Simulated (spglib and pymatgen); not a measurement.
## TlCoCl$_{3}$: one structure

```
CELL_PARAMETERS angstrom
      6.89513     0.00000     0.00000
     -3.44757     5.97136     0.00000
      0.00000     0.00000     5.91676
ATOMIC_POSITIONS crystal
  Tl 0.33333 0.66667 0.25000
  Tl 0.66667 0.33333 0.75000
  Co 0.00000 0.00000 0.50000
  Co 0.00000 0.00000 0.00000
  Cl 0.83816 0.67633 0.25000
  Cl 0.16184 0.32367 0.75000
  Cl 0.16184 0.83816 0.75000
  Cl 0.83816 0.16184 0.25000
  Cl 0.32367 0.16184 0.25000
  Cl 0.67633 0.83816 0.75000
```

### Question
Give the reciprocal lattice vectors (with 2π) and the volume of the Brillouin zone.

### Answer
rows in 1/Å:
```
0.9112  0.5261  0.0000
0.0000  1.0522  0.0000
0.0000  0.0000  1.0619
```

Zone volume 1.018 Å⁻³.

### Question
Reduce the Γ-centred 4×4×4 Monkhorst–Pack mesh by symmetry and time reversal: how many points are left?

### Answer
12 of 64.

Structure: Materials Project mp-569753, relaxed with DFT. By spglib and pymatgen, symprec 0.01 Å.
